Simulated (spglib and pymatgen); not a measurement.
Space group Fm-3c (No. 226); a = 10.407 Å, b = 10.407 Å, c = 10.407 Å, α = 90.00°, β = 90.00°, γ = 90.00°

| atom | site | symmetry | x | y | z |
|---|---|---|---|---|---|
| La | 8a | 432 | 0.2500 | 0.2500 | 0.2500 |
| Be | 8b | m-3. | 0.0000 | 0.0000 | 0.0000 |
| Be | 96i | m.. | 0.0000 | 0.1122 | 0.1752 |

Primitive lattice vectors (Å):
```
0.0000  5.2037  5.2037
5.2037  0.0000  5.2037
5.2037  5.2037  0.0000
```

Q: Give the reciprocal lattice vectors (with 2π) and the volume of the Brillouin zone.

A: rows in 1/Å:
```
-0.6037   0.6037   0.6037
 0.6037  -0.6037   0.6037
 0.6037   0.6037  -0.6037
```

Zone volume 0.8802 Å⁻³.

Q: Reduce the Γ-centred 6×6×6 Monkhorst–Pack mesh by symmetry and time reversal: how many points are left?

A: 16 of 216.

The structure is the DFT-relaxed one (GGA, GGA+U or r2SCAN) of Materials Project entry mp-1193251. Analysis: spglib and pymatgen, 0.01 Å.
